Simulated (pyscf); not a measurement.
Optimised with ωB97X-D3(BJ)/def2-SVP in PySCF.

### Question
`[I][SiH2][I]` + `[H]` [doublet] -> `[I]` [doublet] + `[SiH3][I]`
Surface: doublet. Broken: I–Si. Formed: H–Si. Give ΔE‡ and ΔE from ωB97M-D3(BJ)/def2-TZVP, relative to the separated reactants.

### Answer
ΔE‡ = 0.32 eV, ΔE = -0.78 eV. Zero-point energy shifts the barrier by +0.06 eV. It is a substitution at Si, with an imaginary mode of 540i cm⁻¹. One saddle was located; it need not be the lowest between these sides. The angle at the attacked Si is 155°. Left out: the spin-orbit lowering of I, which is large for Br, Se, Te and I. Elements past Kr carry the def2 core potentials, without spin-orbit coupling.
